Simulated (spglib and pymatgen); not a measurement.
```cif
data_Rb8Se16W4
_chemical_formula_sum 'Rb8 W4 Se16'
_space_group_name_H-M_alt 'Pnma'
_space_group_IT_number 62
_space_group_name_Hall '-P 2ac 2n'
_cell_length_a 10.17254
_cell_length_b 7.33794
_cell_length_c 12.98324
_cell_angle_alpha 90.000
_cell_angle_beta 90.000
_cell_angle_gamma 90.000
loop_
_atom_site_label
_atom_site_type_symbol
_atom_site_symmetry_multiplicity
_atom_site_Wyckoff_symbol
_atom_site_fract_x
_atom_site_fract_y
_atom_site_fract_z
_atom_site_occupancy
Rb1 Rb 4 c 0.45319 0.25000 0.16036 1
Rb2 Rb 4 c 0.15905 0.25000 0.88680 1
W1 W 4 c 0.24989 0.75000 0.07026 1
Se1 Se 8 d 0.14988 0.00513 0.13971 1
Se2 Se 4 c 0.02654 0.25000 0.61098 1
Se3 Se 4 c 0.28152 0.25000 0.39323 1
```

How many optical modes are there at Γ, of which symmetry, and which show in IR and Raman spectra?

Point group mmm, 28 atoms in the primitive cell, 84 modes. Γ = 13Ag + 8B1g + 13B2g + 8B3g + 8Au + 13B1u + 8B2u + 13B3u. Acoustic: B1u + B2u + B3u. IR active: 12B1u + 7B2u + 12B3u. Raman active: 13Ag + 8B1g + 13B2g + 8B3g. Silent: 8Au. (Labels as in phonopy's character tables, standard setting.)

State what symmetry allows for the dielectric, piezoelectric and elastic tensors.


| Quantity | Result |
|---|---|
| Point group | mmm |
| Centre of inversion | yes |
| Chiral (Sohncke) group | no |
| Spontaneous polarisation | forbidden |
| Dielectric tensor | 3 independent; non-zero ε11, ε22, ε33 |
| Piezoelectric tensor | all zero |
| Elastic tensor | 9 independent; non-zero C11, C12, C13, C22, C23, C33, C44, C55, C66 |

(Cartesian frame: a along x, b in the xy plane; Voigt indices.)

Coordinates from mp-1192856 of the Materials Project (computed, not measured). Worked out with spglib and pymatgen to 0.01 Å.
